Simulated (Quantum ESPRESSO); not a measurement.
## A self-consistent single point of Na₂PHO₄ (P1, 16 atoms in the cell) with Quantum ESPRESSO

Method: PBEsol, GBRV 1.5 ultrasoft (PBESOL) pseudopotentials (plane waves; Quantum ESPRESSO).

Input as run:

```fortran
&CONTROL
   calculation = 'scf',
   prefix = 'na2pho4',
   outdir = './work',
   pseudo_dir = './',
   tprnfor = .true.,
   tstress = .true.,
/
&SYSTEM
   ibrav = 0,
   nat = 16,
   ntyp = 4,
   ecutwfc = 40,
   ecutrho = 200,
   occupations = 'smearing',
   smearing = 'fd',
   degauss = 0.00147,
/
&ELECTRONS
   conv_thr = 1e-8,
   mixing_beta = 0.3,
/
ATOMIC_SPECIES
Na    22.9898  na_pbesol_v1.5.uspp.F.UPF
H      1.0080  h_pbesol_v1.4.uspp.F.UPF
P     30.9738  p_pbesol_v1.5.uspp.F.UPF
O     15.9990  o_pbesol_v1.2.uspp.F.UPF
CELL_PARAMETERS {angstrom}
   5.51357000     0.00000000     0.00000000
   0.00000000     6.98351000     0.00000000
  -2.45478800     0.00000000     4.94713300
ATOMIC_POSITIONS {angstrom}
Na    3.18727648    1.75795199    1.89622618
Na   -0.14309743    5.23670369    3.06350222
Na   -2.36893865    0.07301260    4.90848105
Na    5.42494237    3.53626091    0.05347356
H     0.18200269    3.31201342    4.77498761
H     2.88556902    6.81705804    0.14840904
P     0.49384352    1.63721408    3.29769455
P     2.56534806    5.12381525    1.63569037
O    -0.31332163    2.99630290    3.86688199
O     3.34662452    6.49363074    1.05950769
O     3.31161113    3.92768665    1.07681276
O    -0.24450325    0.46193125    3.86355256
O     1.93355939    1.75840592    3.87653384
O     1.11789760    5.20906994    1.09651719
O     0.41864323    1.74533279    1.77908797
O     2.67279284    5.23976945    3.17969553
K_POINTS {automatic}
3 3 3  0 0 0
```

Log, with long lists cut:

```
     G-vector sticks info
     --------------------
     sticks:   dense  smooth     PW     G-vecs:    dense   smooth      PW
     Sum        2189    1745    499                61447    43883    6617

     bravais-lattice index     =            0
     lattice parameter (alat)  =      10.4191  a.u.
     unit-cell volume          =    1285.4549 (a.u.)^3
     number of atoms/cell      =           16
     number of atomic types    =            4
     number of electrons       =        96.00
     number of Kohn-Sham states=           58
     kinetic-energy cutoff     =      40.0000  Ry
     charge density cutoff     =     200.0000  Ry
     scf convergence threshold =      1.0E-08
     mixing beta               =       0.3000
     number of iterations used =            8  plain     mixing
     Exchange-correlation= SLA  PW   PSX  PSC
                           (   1   4  10   8   0   0   0)

     crystal axes: (cart. coord. in units of alat)
               a(1) = (   1.000000   0.000000   0.000000 )
               a(2) = (   0.000000   1.266604   0.000000 )
               a(3) = (  -0.445227   0.000000   0.897265 )

     reciprocal axes: (cart. coord. in units 2 pi/alat)
               b(1) = (  1.000000 -0.000000  0.496204 )
               b(2) = (  0.000000  0.789513 -0.000000 )
               b(3) = (  0.000000  0.000000  1.114498 )

     ./na_pbesol_v1.5.uspp.F.UPF
     Pseudo is Ultrasoft, Zval =  9.0
     Using radial grid of  819 points,  5 beta functions with:
     Q(r) pseudized with  8 coefficients,  rinner =    1.250   1.250   1.250
                                                       1.250   1.250

     ./h_pbesol_v1.4.uspp.F.UPF
     Pseudo is Ultrasoft, Zval =  1.0
     Using radial grid of  615 points,  2 beta functions with:
     Q(r) pseudized with  8 coefficients,  rinner =    0.700

     ./p_pbesol_v1.5.uspp.F.UPF
     Pseudo is Ultrasoft + core correction, Zval =  5.0
   [... lines left out ...]
        k(    2) = (   0.0000000   0.0000000   0.3714993), wk =   0.1481481
        k(    3) = (   0.0000000   0.2631709   0.0000000), wk =   0.1481481
        k(    4) = (   0.0000000   0.2631709   0.3714993), wk =   0.1481481
        k(    5) = (   0.3333333   0.0000000   0.1654014), wk =   0.1481481
        k(    6) = (   0.3333333   0.0000000   0.5369007), wk =   0.1481481
        k(    7) = (   0.3333333   0.0000000  -0.2060980), wk =   0.1481481
        k(    8) = (   0.3333333   0.2631709   0.1654014), wk =   0.1481481
        k(    9) = (   0.3333333   0.2631709   0.5369007), wk =   0.1481481
        k(   10) = (   0.3333333   0.2631709  -0.2060980), wk =   0.1481481
        k(   11) = (   0.0000000   0.2631709  -0.3714993), wk =   0.1481481
        k(   12) = (  -0.3333333   0.2631709  -0.1654014), wk =   0.1481481
        k(   13) = (  -0.3333333   0.2631709  -0.5369007), wk =   0.1481481
        k(   14) = (  -0.3333333   0.2631709   0.2060980), wk =   0.1481481

     Dense  grid:    61447 G-vectors     FFT dimensions: (  48,  60,  48)

     Smooth grid:    43883 G-vectors     FFT dimensions: (  45,  54,  45)

     Initial potential from superposition of free atoms

     starting charge      95.9739, renormalised to      96.0000
     Self-consistent Calculation

     iteration #  1     ecut=    40.00 Ry     beta= 0.30
     Davidson diagonalization with overlap
     ethr =  1.00E-02,  avg # of iterations =  4.2

     total energy              =    -672.58980472 Ry
     estimated scf accuracy    <       2.82088337 Ry

     iteration #  2     ecut=    40.00 Ry     beta= 0.30
     Davidson diagonalization with overlap
     ethr =  2.94E-03,  avg # of iterations =  2.0

     total energy              =    -672.94592702 Ry
     estimated scf accuracy    <       0.18064542 Ry

     iteration #  3     ecut=    40.00 Ry     beta= 0.30
     Davidson diagonalization with overlap
     ethr =  1.88E-04,  avg # of iterations =  8.7

     total energy              =    -672.96168826 Ry
     estimated scf accuracy    <       0.04806082 Ry

   [... 6 blocks of this kind left out ...]

     iteration # 10     ecut=    40.00 Ry     beta= 0.30
     Davidson diagonalization with overlap
     ethr =  6.55E-10,  avg # of iterations =  2.0

     total energy              =    -672.96538129 Ry
     estimated scf accuracy    <       0.00000001 Ry

     iteration # 11     ecut=    40.00 Ry     beta= 0.30
     Davidson diagonalization with overlap
     ethr =  1.10E-11,  avg # of iterations =  3.7
     End of self-consistent calculation

          k = 0.0000 0.0000 0.0000 (  5489 PWs)   bands (ev):

   -46.5064 -46.4871 -45.8437 -45.7446 -18.6428 -18.6268 -18.6043 -18.5986
   -18.5795 -18.5749 -17.9885 -17.9715 -17.9420 -17.8813 -17.8493 -17.8405
   -17.5514 -17.0903 -15.7724 -15.1297 -14.7664 -14.5894 -14.2940 -14.1999
    -5.6886  -4.6051  -3.6639  -3.2264  -2.1952  -2.1890  -1.7546  -1.6573
    -1.2134  -0.3753  -0.1967   0.2579   0.3974   0.5625   0.7560   0.9070
     0.9778   1.1781   1.7936   1.8537   1.9671   2.1290   2.4157   2.4673
     7.0282  10.1440  10.6904  11.0778  11.2511  11.7918  11.9575  12.0490
    12.2834  12.4076

          k = 0.0000 0.0000 0.3715 (  5499 PWs)   bands (ev):

   -46.5064 -46.4871 -45.8438 -45.7446 -18.6521 -18.6304 -18.6034 -18.6003
   -18.5815 -18.5774 -17.9884 -17.9679 -17.9475 -17.8834 -17.8534 -17.8402
   -17.4711 -17.1256 -15.7601 -15.1457 -14.7739 -14.5835 -14.3228 -14.2203
    -5.5777  -4.6058  -3.7025  -3.0001  -2.2496  -2.0163  -1.8263  -1.5333
    -1.0917  -0.5934  -0.0457   0.1688   0.3515   0.4859   0.5923   0.8309
     1.0281   1.0654   1.4242   1.8226   1.9366   2.1218   2.3628   2.4062
     8.1699  10.2643  10.3437  11.0975  11.1933  11.2399  11.6508  11.9855
    12.5347  12.6464

   [... 12 blocks of this kind left out ...]

     the Fermi energy is     5.5602 ev

!    total energy              =    -672.96538152 Ry
     estimated scf accuracy    <          4.3E-09 Ry
     smearing contrib. (-TS)   =       0.00000000 Ry
     internal energy E=F+TS    =    -672.96538152 Ry

     The total energy is F=E-TS. E is the sum of the following terms:
     one-electron contribution =    -398.29174204 Ry
     hartree contribution      =     239.43951737 Ry
     xc contribution           =    -128.37115700 Ry
     ewald contribution        =    -385.74199985 Ry

     convergence has been achieved in  11 iterations

     Forces acting on atoms (cartesian axes, Ry/au):

     atom    1 type  1   force =     0.00232725   -0.00188543    0.00322524
     atom    2 type  1   force =    -0.00324881   -0.00096565   -0.00288588
     atom    3 type  1   force =    -0.00046030   -0.00517507    0.00391731
     atom    4 type  1   force =     0.00214873   -0.00200345   -0.00502024
     atom    5 type  2   force =    -0.02002781   -0.00471155   -0.03223407
     atom    6 type  2   force =     0.01150353   -0.00476502    0.02678212
     atom    7 type  3   force =     0.05871541    0.10988706   -0.01035928
     atom    8 type  3   force =    -0.03519250    0.08266145    0.04993582
     atom    9 type  4   force =     0.03816493   -0.01456103    0.03114286
     atom   10 type  4   force =    -0.02856843   -0.02027359   -0.02210181
     atom   11 type  4   force =     0.02123087   -0.04232478   -0.02681092
     atom   12 type  4   force =    -0.03738571   -0.07487341    0.03519388
     atom   13 type  4   force =    -0.03102457   -0.00833057   -0.01475059
     atom   14 type  4   force =     0.02370682   -0.00034282    0.00719185
     atom   15 type  4   force =    -0.00592986   -0.00607107    0.00108426
     atom   16 type  4   force =     0.00404046   -0.00626506   -0.04431054

     Total force =     0.219449     Total SCF correction =     0.000238

          total   stress  (Ry/bohr**3)                   (kbar)     P=      -24.96
  -0.00019624   0.00001982  -0.00012297          -28.87        2.92      -18.09
   0.00001982  -0.00003269  -0.00003040            2.92       -4.81       -4.47
  -0.00012297  -0.00003040  -0.00028007          -18.09       -4.47      -41.20

   JOB DONE.
```

The run converged in 11 iterations.

The starting cell comes from a database of computed structures (which also holds hypothetical and non-ambient phases and stackings), without a prior relaxation at this level. Its atoms were displaced at random from the sites of space group no. 4. Forces in this geometry exceed 1 eV/Å.

Cost on one core of a shared machine: roughly 2 min.
